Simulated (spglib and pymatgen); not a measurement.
This cell was written in a non-standard basis with a shifted origin.

```
CELL_PARAMETERS angstrom
     -0.27090     0.00000     8.00132
      0.00000     8.45097     0.00000
     -7.01074     8.45097    -8.00132
ATOMIC_POSITIONS crystal
  K  0.53195 0.49626 0.18164
  K  0.62995 0.45826 0.71964
  Nd 0.08865 0.77776 0.21544
  Nd 0.07325 0.80736 0.68584
  O  0.63895 0.05886 0.48054
  O  0.32305 0.49196 0.76634
  O  0.47985 0.70006 0.88584
  O  0.89365 0.32416 0.13804
  O  0.98875 0.21876 0.53494
  O  0.56615 0.97306 0.28054
  O  0.85865 0.59436 0.44274
  O  0.11945 0.12846 0.06044
  O  0.26825 0.41276 0.98784
  O  0.52295 0.61866 0.42074
  O  0.04245 0.84806 0.84084
  O  0.30325 0.07856 0.45854
  O  0.68205 0.07046 0.01544
  O  0.26825 0.19896 0.76324
  O  0.29815 0.45946 0.28114
  O  0.83885 0.62336 0.13494
  O  0.89365 0.98716 0.91344
  O  0.81335 0.70276 0.90844
  O  0.97115 0.03056 0.41294
  O  0.34855 0.11836 0.99284
  O  0.86375 0.62046 0.62014
  O  0.19075 0.45516 0.48834
  O  0.59575 0.13286 0.62074
  O  0.17315 0.88736 0.36634
  P  0.70235 0.68876 0.45204
  P  0.45955 0.19156 0.44924
  P  0.41655 0.23206 0.88464
  P  0.08205 0.06526 0.34854
  P  0.07985 0.36106 0.55274
  P  0.30515 0.17456 0.07184
  P  0.74535 0.60006 0.01664
  P  0.85675 0.91696 0.82944
```

Problem. Reduce this cell to its standard setting and name the space group.

Solution. Monoclinic, point group 2, Pearson symbol mP36; the primitive cell holds 36 atoms. Sites, in one of the equivalent choices of origin:

Space group P2₁ (No. 4); a = 7.282 Å, b = 8.451 Å, c = 8.006 Å, α = γ = 90.00°, β = 91.94°

```json
[
 {"atom": "K", "site": "2a", "symmetry": "1", "x": "0.2690", "y": "0.4352", "z": "0.7200"},
 {"atom": "Nd", "site": "2a", "symmetry": "1", "x": "0.2352", "y": "0.7505", "z": "0.2429"},
 {"atom": "P", "site": "2a", "symmetry": "1", "x": "0.0014", "y": "0.3981", "z": "0.3800"},
 {"atom": "P", "site": "2a", "symmetry": "1", "x": "0.3788", "y": "0.0037", "z": "0.6030"},
 {"atom": "P", "site": "2a", "symmetry": "1", "x": "0.4340", "y": "0.3740", "z": "0.0984"},
 {"atom": "P", "site": "2a", "symmetry": "1", "x": "0.1021", "y": "0.1711", "z": "0.1032"},
 {"atom": "O", "site": "2a", "symmetry": "1", "x": "0.6098", "y": "0.4462", "z": "0.5713"},
 {"atom": "O", "site": "2a", "symmetry": "1", "x": "0.0377", "y": "0.2008", "z": "0.9279"},
 {"atom": "O", "site": "2a", "symmetry": "1", "x": "0.4628", "y": "0.1579", "z": "0.6501"},
 {"atom": "O", "site": "2a", "symmetry": "1", "x": "0.5422", "y": "0.3685", "z": "0.2746"},
 {"atom": "O", "site": "2a", "symmetry": "1", "x": "0.1701", "y": "0.0109", "z": "0.6553"},
 {"atom": "O", "site": "2a", "symmetry": "1", "x": "0.0299", "y": "0.7967", "z": "0.4719"},
 {"atom": "O", "site": "2a", "symmetry": "1", "x": "0.0843", "y": "0.0110", "z": "0.1765"},
 {"atom": "O", "site": "2a", "symmetry": "1", "x": "0.3126", "y": "0.2195", "z": "0.1253"},
 {"atom": "O", "site": "2a", "symmetry": "1", "x": "0.9921", "y": "0.2944", "z": "0.2144"},
 {"atom": "O", "site": "2a", "symmetry": "1", "x": "0.1695", "y": "0.4979", "z": "0.3867"},
 {"atom": "O", "site": "2a", "symmetry": "1", "x": "0.3157", "y": "0.5156", "z": "0.0736"},
 {"atom": "O", "site": "2a", "symmetry": "1", "x": "0.4352", "y": "0.8432", "z": "0.0363"}
]
```

Coordinates from mp-6433 of the Materials Project (computed, not measured). Worked out with spglib and pymatgen to 0.01 Å.
